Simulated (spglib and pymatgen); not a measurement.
**K2SnCl6 in P2₁/c**

Space group P2₁/c (No. 14); a = 7.1026 Å, b = 7.1793 Å, c = 12.2564 Å, α = γ = 90.00°, β = 125.09°

```tsv
atom	site	symmetry	x	y	z
K	4e	1	0.7385	0.0479	0.2492
Sn	2a	-1	0.0000	0.0000	0.0000
Cl	4e	1	0.2252	0.2767	0.0262
Cl	4e	1	0.3075	0.7999	0.0313
Cl	4e	1	0.1831	0.9964	0.2405
```

Task: Do the factor-group analysis of the Γ-point phonons.

Result: Point group 2/m, 18 atoms in the primitive cell, 54 modes. Γ = 12Ag + 12Bg + 15Au + 15Bu. Acoustic: Au + 2Bu. IR active: 14Au + 13Bu. Raman active: 12Ag + 12Bg. Silent: none. (Labels as in phonopy's character tables, standard setting.)

Task: Can this crystal be polar, piezoelectric or chiral, and how many independent tensor components has it?

Result: 
| Quantity | Result |
|---|---|
| Point group | 2/m |
| Centre of inversion | yes |
| Chiral (Sohncke) group | no |
| Spontaneous polarisation | forbidden |
| Dielectric tensor | 4 independent; non-zero ε11, ε22, ε33, ε13 |
| Piezoelectric tensor | all zero |
| Elastic tensor | 13 independent; non-zero C11, C12, C13, C15, C22, C23, C25, C33, C35, C44, C46, C55, C66 |

(Cartesian frame: b along y, a along x; Voigt indices.)

Structure: Materials Project mp-571453, relaxed with DFT. Analysis: spglib and pymatgen, 0.01 Å.
